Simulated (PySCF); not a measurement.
Gas-phase reaction: 3 InCl2 + 3 ClO → 3 InCl3 + O3

Computed with PySCF (xtb for GFN2) and rigid-rotor harmonic-oscillator thermochemistry at 1 bar. † marks an energy on the PBE0/def2-TZVP geometry and frequencies; other levels use their own. Open shells (unrestricted): InCl2 (multiplicity 2), ClO (multiplicity 2, electronic degeneracy 4); the rest are closed-shell singlets. GFN2 has no spin-polarisation term. Spin-orbit splitting is ignored; it lowers the true energy and changes the entropy of ClO. B3LYP is the form with VWN-RPA correlation. In: scalar-relativistic def2 core potential, no spin-orbit coupling. InCl2: computed as isolated molecules; such fragments, hydroxides, amides, oligomers or adducts are transient or little studied in the gas. The harmonic model lacks anharmonicity and excited electronic states, which grow with temperature; levels with a mode under 35 cm⁻¹ are left out. Strong static correlation: O3. Soft modes under 120 cm⁻¹ make the harmonic entropy rough for InCl2, InCl3.

ΔH° and ΔS° at 298 K: B3LYP/def2-TZVP† -735 kJ, -362 J/K; BLYP/def2-TZVP† -711 kJ, -362 J/K; GFN2-xTB -818 kJ, -358 J/K; M06-2X/def2-TZVP† -810 kJ, -362 J/K.

### Question
With the heat capacities included, give log10 K (1 bar) at 800, 1000, 1600, 1800, 2500 K from B3LYP/def2-TZVP†, BLYP/def2-TZVP†, GFN2-xTB, M06-2X/def2-TZVP†.

### Answer
```
T (K)  B3LYP/def2-TZVP†  BLYP/def2-TZVP†  GFN2-xTB  M06-2X/def2-TZVP†
-----  ----------------  ---------------  --------  -----------------
800                29.3             27.8      35.0               34.2
1000               19.8             18.6      24.4               23.8
1600                5.7              5.0       8.7                8.2
1800                3.2              2.5       5.8                5.3
2500               -2.6             -3.1      -0.6               -1.0
```
